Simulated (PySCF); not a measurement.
Gas-phase reaction: 3 (CH3)2SiCl2 → 3 CH3SiHCl2 + C3H6 (propylene)

Method: PySCF energies plus ideal-gas RRHO corrections (1 bar). † marks an energy on the PBE0/def2-TZVP geometry and frequencies; other levels use their own. CCSD(T) freezes the core. 6-31G* has spherical d functions here. All species are closed-shell singlets. B3LYP is the form with VWN-RPA correlation. CCSD(T) isn't extrapolated to the basis-set limit.

r2SCAN/def2-TZVP† gives ΔH°(298 K) = 253 kJ.

### Question
What do B3LYP/6-31G*, BLYP/def2-TZVP†, CCSD(T)/def2-SVP† give?

### Answer
B3LYP/6-31G*: 219 kJ; BLYP/def2-TZVP†: 190 kJ; CCSD(T)/def2-SVP†: 218 kJ. For scale, ΔH°(298 K) is 253 kJ at this level, 253 kJ at ωB97M-V/def2-TZVP†, and runs from 21 to 276 kJ over the 19 levels computed.
